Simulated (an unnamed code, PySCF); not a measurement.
Pulling on the Na1–H2 bond in NaH (multiplicity 1 held). Energies count from the point at 1.882 Å.


U- levels take the lowest unrestricted solution at each point, which mixes spins at long bonds. Curves can end on different states.

Frozen-core correlation. Rows in 3-21G, 6-31G* carry no dispersion term and start afresh at each structure (6-31G* with six Cartesian d functions).

The values were computed with the unnamed code (Gaussian orbitals); PySCF for 3-21G rows, 6-31G* rows. Values without a source in brackets are computed.

Problem. One of these levels gives 109.80 kcal/mol for the energy at R = 7.528 Å. Which?
A. R-HF/3-21G
B. U-HF/6-31G*
C. U-MP2/def2-TZVPP
D. U-r2SCAN/def2-TZVPP

Solution. A, R-HF/3-21G. The others give 20.50 (U-HF/6-31G*), 43.29 (U-r2SCAN/def2-TZVPP), 38.09 (U-MP2/def2-TZVPP)

Doubts at one or more of the structures used: a restricted determinant that unrestricted orbitals would lower (R-HF/3-21G); a spin-contaminated determinant (U-HF/6-31G*, U-r2SCAN/def2-TZVPP, U-MP2/def2-TZVPP).

The unnamed code is an electronic-structure program.
